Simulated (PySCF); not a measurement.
Gas-phase reaction: TaF5 + 5 Cl → TaCl5 + 5 F

Computed with PySCF and rigid-rotor harmonic-oscillator thermochemistry at 1 bar. † marks an energy on the PBE0/def2-TZVP geometry and frequencies; other levels use their own. MP2 freezes the core. Open shells (unrestricted): Cl (multiplicity 2, electronic degeneracy 6), F (multiplicity 2, electronic degeneracy 6); the rest are closed-shell singlets. Spin-orbit splitting is ignored; it lowers the true energy and changes the entropy of Cl, F. Ta: scalar-relativistic def2 core potential, no spin-orbit coupling. MP2 isn't extrapolated to the basis-set limit; its ΔH°(298 K) is 895.6 kJ in def2-SVP and 851.5 kJ in def2-TZVPP. The harmonic model lacks anharmonicity and excited electronic states, which grow with temperature; levels with a mode under 35 cm⁻¹ are left out. Soft modes under 120 cm⁻¹ make the harmonic entropy rough for TaF5, TaCl5.

ΔH° and ΔS° at 298 K: BLYP/def2-TZVP† 932 kJ, 17 J/K; MP2/def2-SVP† 896 kJ, 17 J/K; PBE0/def2-QZVP† 792 kJ, 17 J/K; PBE0/def2-TZVP 771 kJ, 17 J/K; r2SCAN/def2-TZVP† 803 kJ, 17 J/K.

### Question
With the heat capacities included, give log10 K (1 bar) at 500, 800, 1600, 1800, 2500 K from BLYP/def2-TZVP†, MP2/def2-SVP†, PBE0/def2-QZVP†, PBE0/def2-TZVP, r2SCAN/def2-TZVP†.

### Answer
```tsv
T (K)	BLYP/def2-TZVP†	MP2/def2-SVP†	PBE0/def2-QZVP†	PBE0/def2-TZVP	r2SCAN/def2-TZVP†
500	-96.4	-92.6	-81.8	-79.6	-82.9
800	-59.8	-57.4	-50.7	-49.2	-51.3
1600	-29.2	-28.0	-24.6	-23.9	-25.0
1800	-25.8	-24.7	-21.7	-21.1	-22.0
2500	-18.2	-17.4	-15.2	-14.8	-15.5
```
